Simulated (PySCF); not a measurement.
Precursor series metal swap MX4 OH. Isolated molecules, 0 K electronic values unless said otherwise. One relaxed conformer stands for each flexible species; it need not be the lowest.

The LUMO from two functionals at the same geometries (BP86-D3(BJ)/def2-SVP), both in PySCF: PBE-D3(BJ)/def2-TZVP and TPSSh-D3(BJ)/def2-TZVP. 

```
species                      TPSSh-D3(BJ)/def2-TZVP (eV)
---------------------------  ---------------------------
M = Ti ([Ti(OH)4])                                 -1.81
M = Zr ([Zr(OH)4])                                 -0.20
M = Hf ([Hf(OH)4])                                 -0.13
M = Nb, oxo ([Nb(=O)(OH)3])                        -1.38
M = Ta, oxo                                        -0.69
M = Mo, oxo ([Mo(=O)(OH)4])                        -4.28
```

Q: What does PBE-D3(BJ)/def2-TZVP give for each?

A: 
- M = Ti ([Ti(OH)4]): -2.24
- M = Zr ([Zr(OH)4]): -0.64
- M = Hf ([Hf(OH)4]): -0.62
- M = Nb, oxo ([Nb(=O)(OH)3]): -1.78
- M = Ta, oxo: -1.15
- M = Mo, oxo ([Mo(=O)(OH)4]): -4.54
Over these rows, drawn at random from the members with no instability flagged (it was tested for open shells, ions and some series alone), PBE minus TPSSh-D3(BJ): mean -0.41 eV, from -0.48 eV to -0.26 eV.
